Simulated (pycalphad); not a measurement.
Effect of Al content in Mg-Li-Al-Cu

All values are pycalphad results on the COST 507 light-alloy database (1999) (1 atm), not direct measurements. These are 1990s assessments: newer ones move some temperatures and phases. Not assessed as a whole: an extrapolation from subsystems, which can miss ternary compounds. Phase fractions are per mole of atoms.

```tsv
alloy	liquidus (K)	first solid	solidus (K)	phases at 450 K
Mg-8.59Li-1.48Al-2.44Cu (at.%)	[?]	hcp	[?]	[?]
Mg-8.59Li-5.92Al-2.44Cu (at.%)	852	hcp	750	hcp 0.86, LAVES_C36 0.07, ALLI 0.07
Mg-8.59Li-11.84Al-2.44Cu (at.%)	819	hcp	680	hcp 0.75, ALLI 0.15, QPHASE 0.06, LAVES_C36 0.04
Mg-8.59Li-17.76Al-2.44Cu (at.%)	779	hcp	664	hcp 0.66, ALLI 0.17, TAU 0.13, QPHASE 0.05
```

Task: Fill in the missing entries.

Result: 
- Mg-8.59Li-1.48Al-2.44Cu (at.%), liquidus (K): 874
- Mg-8.59Li-1.48Al-2.44Cu (at.%), solidus (K): 793
- Mg-8.59Li-1.48Al-2.44Cu (at.%), phases at 450 K: hcp 0.94, LAVES_C15 0.06, LAVES_C36 under 0.01

Database names, with the compositions (at.%) that they take in these runs: LAVES_C15: Cu 36-45 Mg 33 Al 22-30; LAVES_C36: Cu 30-38 Al 29-37 Mg 33; ALLI: Al 47-51 Li 49 Mg 0-3; QPHASE: Al 44 Mg 37 Cu 19; TAU: Al 47 Mg 40 Cu 10-13.
